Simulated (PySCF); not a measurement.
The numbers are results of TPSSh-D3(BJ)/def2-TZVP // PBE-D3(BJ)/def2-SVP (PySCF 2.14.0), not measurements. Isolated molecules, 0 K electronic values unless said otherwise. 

Reference species: [W(Cl)2(CH3)4] (neutral, multiplicity 1).

```json
{
 "mean_distance_from_the_central_atom_to_its_bonded_neighbours": "2.228 Å",
 "LUMO": "-4.12 eV"
}
```

Changed species: [W(CH3)6] (6 of 6 Cl replaced by CH3; the reference has 4 of 6 Cl replaced by CH3).

**Question.** What does the change do to the mean distance from the central atom to its bonded neighbours and LUMO?

**Answer.** the mean distance from the central atom to its bonded neighbours drops by 0.059 Å, to 2.169 Å; the LUMO increases by 1.66 eV, to -2.46 eV.
